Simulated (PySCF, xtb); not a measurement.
ClHOS2W, SMILES [O]=[W]([SH])([Cl])=[S], multiplicity 1.

GFN2-xTB (xtb) at its own geometry gives an orbital gap of 1.92 eV and a dipole moment of 4.55 D.

Coordinates come from a B3LYP-D3(BJ)/def2-SVP optimisation. The spin state was assumed, not searched. The structure was generated by enumeration; whether it is a known compound was not checked. The def2 effective core potentials stand for the cores of W; spin–orbit coupling is left out. One conformer was computed; it need not be the lowest.

Task: What does PBE/def2-TZVP (PySCF) give? (The exact figures need the calculation; the answer reports its results.)

Result: gap 2.91 eV (levels -6.88 and -3.97 eV), dipole 2.28 D.
